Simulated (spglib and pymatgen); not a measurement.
## LiMo6Cl13 structure problem

```
CELL_PARAMETERS angstrom
      8.90895     0.00000     0.00000
     -3.65049     8.30426     0.00000
     -3.12495    -2.86503    13.32251
ATOMIC_POSITIONS crystal
  Li 0.03030 0.26760 0.27360
  Li 0.96970 0.73240 0.72640
  Mo 0.60700 0.22940 0.52900
  Mo 0.39300 0.77060 0.47100
  Mo 0.54800 0.69270 0.08700
  Mo 0.45200 0.30730 0.91300
  Mo 0.56160 0.99590 0.38100
  Mo 0.43840 0.00410 0.61900
  Mo 0.70350 0.99720 0.56820
  Mo 0.29650 0.00280 0.43180
  Mo 0.35580 0.54540 0.90090
  Mo 0.64420 0.45460 0.09910
  Mo 0.68450 0.61630 0.95300
  Mo 0.31550 0.38370 0.04700
  Cl 0.46900 0.21540 0.35060
  Cl 0.53100 0.78460 0.64940
  Cl 0.65360 0.78320 0.42740
  Cl 0.34640 0.21680 0.57260
  Cl 0.25200 0.46820 0.42500
  Cl 0.74800 0.53180 0.57500
  Cl 0.26370 0.78290 0.29640
  Cl 0.73630 0.21710 0.70360
  Cl 0.37870 0.03680 0.79270
  Cl 0.62130 0.96320 0.20730
  Cl 0.14920 0.78680 0.52050
  Cl 0.85080 0.21320 0.47950
  Cl 0.96630 0.98170 0.65490
  Cl 0.03370 0.01830 0.34510
  Cl 0.50340 0.52770 0.21830
  Cl 0.49660 0.47230 0.78170
  Cl 0.85450 0.74820 0.12870
  Cl 0.14550 0.25180 0.87130
  Cl 0.58350 0.83510 0.94480
  Cl 0.41650 0.16490 0.05520
  Cl 0.76440 0.38300 0.96720
  Cl 0.23560 0.61700 0.03280
  Cl 0.07120 0.22360 0.10820
  Cl 0.92880 0.77640 0.89180
  Cl 0.83700 0.41110 0.23830
  Cl 0.16300 0.58890 0.76170
```

Problem. Determine the space group and list the independent atoms.

Solution. Triclinic, point group -1, Pearson symbol aP40; the primitive cell holds 40 atoms. Sites, in one of the equivalent choices of origin:

Space group P-1 (No. 2); a = 8.9090 Å, b = 9.0712 Å, c = 13.9808 Å, α = 95.60°, β = 102.92°, γ = 113.73°

```json
[
 {"atom": "Li", "site": "2i", "symmetry": "1", "x": "0.0303", "y": "0.2676", "z": "0.2736"},
 {"atom": "Mo", "site": "2i", "symmetry": "1", "x": "0.6070", "y": "0.2294", "z": "0.5290"},
 {"atom": "Mo", "site": "2i", "symmetry": "1", "x": "0.5480", "y": "0.6927", "z": "0.0870"},
 {"atom": "Mo", "site": "2i", "symmetry": "1", "x": "0.4384", "y": "0.0041", "z": "0.6190"},
 {"atom": "Mo", "site": "2i", "symmetry": "1", "x": "0.2965", "y": "0.0028", "z": "0.4318"},
 {"atom": "Mo", "site": "2i", "symmetry": "1", "x": "0.6442", "y": "0.4546", "z": "0.0991"},
 {"atom": "Mo", "site": "2i", "symmetry": "1", "x": "0.3155", "y": "0.3837", "z": "0.0470"},
 {"atom": "Cl", "site": "2i", "symmetry": "1", "x": "0.4690", "y": "0.2154", "z": "0.3506"},
 {"atom": "Cl", "site": "2i", "symmetry": "1", "x": "0.3464", "y": "0.2168", "z": "0.5726"},
 {"atom": "Cl", "site": "2i", "symmetry": "1", "x": "0.2520", "y": "0.4682", "z": "0.4250"},
 {"atom": "Cl", "site": "2i", "symmetry": "1", "x": "0.2637", "y": "0.7829", "z": "0.2964"},
 {"atom": "Cl", "site": "2i", "symmetry": "1", "x": "0.3787", "y": "0.0368", "z": "0.7927"},
 {"atom": "Cl", "site": "2i", "symmetry": "1", "x": "0.1492", "y": "0.7868", "z": "0.5205"},
 {"atom": "Cl", "site": "2i", "symmetry": "1", "x": "0.0337", "y": "0.0183", "z": "0.3451"},
 {"atom": "Cl", "site": "2i", "symmetry": "1", "x": "0.5034", "y": "0.5277", "z": "0.2183"},
 {"atom": "Cl", "site": "2i", "symmetry": "1", "x": "0.1455", "y": "0.2518", "z": "0.8713"},
 {"atom": "Cl", "site": "2i", "symmetry": "1", "x": "0.4165", "y": "0.1649", "z": "0.0552"},
 {"atom": "Cl", "site": "2i", "symmetry": "1", "x": "0.2356", "y": "0.6170", "z": "0.0328"},
 {"atom": "Cl", "site": "2i", "symmetry": "1", "x": "0.0712", "y": "0.2236", "z": "0.1082"},
 {"atom": "Cl", "site": "2i", "symmetry": "1", "x": "0.8370", "y": "0.4111", "z": "0.2383"}
]
```

Structure: Materials Project mp-680167, relaxed with DFT. Analysis: spglib and pymatgen, 0.01 Å.
